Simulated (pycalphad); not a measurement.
Computed with pycalphad from the COST 507 light-alloy database (1999), at 1 atm. These are 1990s assessments: newer ones move some temperatures and phases. Kinetics are ignored, which matters at the lower temperatures.

**Question.** How does the equilibrium phase assembly of Ti-78.28Ta (wt.%) change on cooling from 3227 °C to 227 °C?

**Answer.** 
```tsv
T (°C)	phases above	phases below
2237.1	LIQUID	BCC_A2 + LIQUID
2048.8	BCC_A2 + LIQUID	BCC_A2
604.9	BCC_A2	BCC_A2 + HCP_A3
```
Changes were sought between steps of 100 K, so a narrower field can be missed.

BCC_A2 is bcc; HCP_A3 is hcp.
